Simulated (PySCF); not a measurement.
Gas-phase reaction: 2 SnH₂F₂ + F₂ = 2 SnHF₃ + H₂

Method: PySCF energies plus ideal-gas RRHO corrections (1 bar). † marks an energy on the PBE0/def2-TZVP geometry and frequencies. MP2 freezes the core. All species are closed-shell singlets. Sn: scalar-relativistic def2 core potential, no spin-orbit coupling. SnH₂F₂, SnHF₃: computed as isolated molecules; such fragments, hydroxides, amides, oligomers or adducts are transient or little studied in the gas. MP2 isn't extrapolated to the basis-set limit.

MP2/def2-SVP† gives ΔH°(298 K) = -625 kJ.

Q: What do PBE0/def2-QZVP†, M06-2X/def2-TZVP†, ωB97X-V/def2-TZVP† give?

A: PBE0/def2-QZVP†: -607 kJ; M06-2X/def2-TZVP†: -653 kJ; ωB97X-V/def2-TZVP†: -610 kJ. For scale, ΔH°(298 K) is -625 kJ at this level, -609 kJ at ωB97M-V/def2-TZVP†, and runs from -653 to -410 kJ over the 18 levels computed.
